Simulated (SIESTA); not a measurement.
SIESTA 5.4.2, DFT, PBE, numerical atomic orbitals DZP, PseudoDojo PBE standard norm-conserving (rewritten from UPF to PSML): Ca(CdSb)2, long cell, atoms displaced (from the phase in space group 164, mp-7430) (Ca3Cd6Sb6), 15 atoms. Basis and mesh were picked for this test and aren't claimed converged.

cell: 4.69, 4.69, 22.87 Å; 90, 90, 120°
distance to the nearest atom: 2.81 to 3.24 Å
task: scf
k mesh: 6×6×1
PAO.BasisSize: DZP
PAO.EnergyShift: 0.01 Ry
MeshCutoff: 300 Ry
ElectronicTemperature: 300 K
MaxSCFIterations: 200
SCF.DM.Tolerance: 0.0001
Diag.ParallelOverK: true
SolutionMethod: diagon (default)
Diag.Algorithm: Divide-and-Conquer (default)
SCF.H.Tolerance: 0.001 eV (default)
k-points: 22
basis orbitals: 249
electrons: 240
real-space mesh: 48×48×240

Settings of this run: SCF.Mixer.Method = Pulay, SCF.Mixer.Weight = 0.25, SCF.Mixer.History = 2, SCF.Mix = Hamiltonian, SCF.Mixer.Restart = 0, SCF.Mix.First = true, SCF.Mixer.Variant = stable; 2 ranks.

| iteration | FreeEng (eV) | dDmax | dHmax (eV) |
|---|---|---|---|
| 1 | -46593.723341 | 1.599685 | 16.131292 |
| 2 | -46616.725201 | 0.268276 | 4.991633 |
| 3 | -46618.175792 | 0.098478 | 4.436459 |
| 4 | -46618.617632 | 0.064127 | 2.235284 |
| 5 | -46618.823400 | 0.026495 | 1.031607 |
| 6 | -46618.875974 | 0.014764 | 0.868634 |
| 7 | -46618.885748 | 0.010627 | 0.778558 |
| 8 | -46618.895907 | 0.007853 | 0.396828 |
| 9 | -46618.899954 | 0.003918 | 0.278835 |
| 10 | -46618.901956 | 0.003837 | 0.225469 |
| 11 | -46618.902365 | 0.001719 | 0.175605 |
| 12 | -46618.902949 | 0.001455 | 0.098342 |
| 13 | -46618.903236 | 0.001158 | 0.077940 |
| 14 | -46618.903324 | 0.000926 | 0.067622 |
| 15 | -46618.903386 | 0.000492 | 0.041180 |
| 16 | -46618.903426 | 0.000333 | 0.028323 |
| 17 | -46618.903449 | 0.000325 | 0.022978 |
| 18 | -46618.903454 | 0.000216 | 0.018939 |
| 19 | -46618.903461 | 0.000132 | 0.010510 |
| 20 | -46618.903464 | 0.000096 | 0.008464 |
| 21 | -46618.903466 | 0.000089 | 0.007456 |
| 22 | -46618.903467 | 0.000063 | 0.004710 |
| 23 | -46618.903467 | 0.000028 | 0.003119 |
| 24 | -46618.903467 | 0.000032 | 0.002630 |
| 25 | -46618.903467 | 0.000023 | 0.002251 |
| 26 | -46618.903468 | 0.000016 | 0.001228 |
| 27 | -46618.903468 | 0.000008 | 0.000994 |

It converged after 27 SCF iterations.

Task: The cycle is slow. Which setting should be changed?

Result: One answer among several that fit: SCF.Mixer.History = 20 (12 SCF iterations) or SCF.Mixer.History = 6 (14 SCF iterations), all else kept. The other changes of this size gave: SCF.Mixer.History = 3 (21). The first change moves the result by: energy equal as printed, forces (largest component) 0.27 meV/Å, pressure under 0.001 GPa. Counts are of single runs.
